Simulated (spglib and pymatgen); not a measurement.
Space group P2₁/c (No. 14); a = 6.937 Å, b = 6.845 Å, c = 7.022 Å, α = γ = 90.00°, β = 115.61°

```tsv
atom	site	symmetry	x	y	z
Bi	4e	1	0.6533	0.1398	0.3258
Bi	4e	1	0.1458	0.3614	0.3784
Ir	4e	1	0.2713	0.0012	0.2890
```

**Question.** Do the factor-group analysis of the Γ-point phonons.

**Answer.** Point group 2/m, 12 atoms in the primitive cell, 36 modes. Γ = 9Ag + 9Bg + 9Au + 9Bu. Acoustic: Au + 2Bu. IR active: 8Au + 7Bu. Raman active: 9Ag + 9Bg. Silent: none. (Labels as in phonopy's character tables, standard setting.)

The structure is the DFT-relaxed one (GGA, GGA+U or r2SCAN) of Materials Project entry mp-1101783. Worked out with spglib and pymatgen to 0.01 Å.
